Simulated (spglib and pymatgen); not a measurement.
Space group Cmcm (No. 63); a = 3.8715 Å, b = 11.0737 Å, c = 7.1086 Å, α = β = γ = 90.00°

```tsv
atom	site	symmetry	x	y	z
Ce	4c	m2m	0.0000	0.0475	0.7500
P	4c	m2m	0.0000	0.2287	0.2500
Ru	8f	m..	0.0000	0.6669	0.0548
C	4b	2/m..	0.0000	0.5000	0.0000
```

**Question.** Do the factor-group analysis of the Γ-point phonons.

**Answer.** Point group mmm, 10 atoms in the primitive cell, 30 modes. Γ = 4Ag + 3B1g + B2g + 4B3g + 2Au + 6B1u + 6B2u + 4B3u. Acoustic: B1u + B2u + B3u. IR active: 5B1u + 5B2u + 3B3u. Raman active: 4Ag + 3B1g + B2g + 4B3g. Silent: 2Au. (Labels as in phonopy's character tables, standard setting.)

The structure is the DFT-relaxed one (GGA, GGA+U or r2SCAN) of Materials Project entry mp-1080729. Worked out with spglib and pymatgen to 0.01 Å.
